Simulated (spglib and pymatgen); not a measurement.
# PbS in C2/m

Space group C2/m (No. 12); a = 5.9703 Å, b = 5.9694 Å, c = 16.5660 Å, α = 90.00°, β = 94.38°, γ = 90.00°

| atom | site | symmetry | x | y | z |
|---|---|---|---|---|---|
| Pb | 4i | m | 0.2676 | 0.5000 | 0.0862 |
| S | 4i | m | 0.2660 | 0.0000 | 0.0748 |

Q: Decompose the zone-centre vibrations into irreducible representations and say which are IR or Raman active.

A: Point group 2/m, 4 atoms in the primitive cell, 12 modes. Γ = 4Ag + 2Bg + 2Au + 4Bu. Acoustic: Au + 2Bu. IR active: Au + 2Bu. Raman active: 4Ag + 2Bg. Silent: none. (Labels as in phonopy's character tables, standard setting.)

Q: State what symmetry allows for the dielectric, piezoelectric and elastic tensors.

A: 
- Point group: 2/m
- Centre of inversion: yes
- Chiral (Sohncke) group: no
- Spontaneous polarisation: forbidden
- Dielectric tensor: 4 independent; non-zero ε11, ε22, ε33, ε13
- Piezoelectric tensor: all zero
- Elastic tensor: 13 independent; non-zero C11, C12, C13, C15, C22, C23, C25, C33, C35, C44, C46, C55, C66

(Cartesian frame: b along y, a along x; Voigt indices.)

Structure: Materials Project mp-726184, relaxed with DFT. By spglib and pymatgen, symprec 0.01 Å.
